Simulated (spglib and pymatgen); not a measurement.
**Nd₆Mg₂₃C in Fm-3m**

Space group Fm-3m (No. 225); a = 14.3632 Å, b = 14.3632 Å, c = 14.3632 Å, α = 90.00°, β = 90.00°, γ = 90.00°

| atom | site | symmetry | x | y | z |
|---|---|---|---|---|---|
| Nd | 24e | 4m.m | 0.0000 | 0.0000 | 0.1835 |
| Mg | 32f | .3m | 0.1713 | 0.1713 | 0.1713 |
| Mg | 32f | .3m | 0.3798 | 0.3798 | 0.3798 |
| Mg | 24d | m.mm | 0.0000 | 0.2500 | 0.2500 |
| Mg | 4b | m-3m | 0.5000 | 0.5000 | 0.5000 |
| C | 4a | m-3m | 0.0000 | 0.0000 | 0.0000 |

Question: Do the factor-group analysis of the Γ-point phonons.

Answer: Point group m-3m, 30 atoms in the primitive cell, 90 modes. Γ = 3A1g + 3Eg + 3T1g + 5T2g + 3A2u + 3Eu + 11T1u + 5T2u. Acoustic: T1u. IR active: 10T1u. Raman active: 3A1g + 3Eg + 5T2g. Silent: 3T1g + 3A2u + 3Eu + 5T2u. (Labels as in phonopy's character tables, standard setting.)

Structure: Materials Project mp-1192447, relaxed with DFT. Analysis: spglib and pymatgen, 0.01 Å.
